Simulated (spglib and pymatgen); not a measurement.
# SrNiGe structure problem

```yaml
crystal:
  lattice:
    - [5.74540, 0.00000, 0.00000]
    - [0.00000, 4.18649, 0.00000]
    - [0.00000, 0.00000, 11.40013]
  atoms:
    - { symbol: Sr, position: [0.11965, 0.25000, 0.64362] }
    - { symbol: Sr, position: [0.88035, 0.75000, 0.35638] }
    - { symbol: Sr, position: [0.38035, 0.75000, 0.14362] }
    - { symbol: Sr, position: [0.61965, 0.25000, 0.85638] }
    - { symbol: Ni, position: [0.10000, 0.25000, 0.95640] }
    - { symbol: Ni, position: [0.90000, 0.75000, 0.04360] }
    - { symbol: Ni, position: [0.40000, 0.75000, 0.45640] }
    - { symbol: Ni, position: [0.60000, 0.25000, 0.54360] }
    - { symbol: Ge, position: [0.36493, 0.25000, 0.37163] }
    - { symbol: Ge, position: [0.63507, 0.75000, 0.62837] }
    - { symbol: Ge, position: [0.13507, 0.75000, 0.87163] }
    - { symbol: Ge, position: [0.86493, 0.25000, 0.12837] }
```

### Question
Give the reciprocal lattice vectors (with 2π) and the volume of the Brillouin zone.

### Answer
rows in 1/Å:
```
1.0936  0.0000  0.0000
0.0000  1.5008  0.0000
0.0000  0.0000  0.5512
```

Zone volume 0.9046 Å⁻³.

### Question
How many irreducible k-points remain of a Γ-centred 8×12×4 mesh, with time reversal?

### Answer
105 of 384.

Structure: Materials Project mp-1102589, relaxed with DFT. (spglib and pymatgen; tolerance 0.01 Å.)
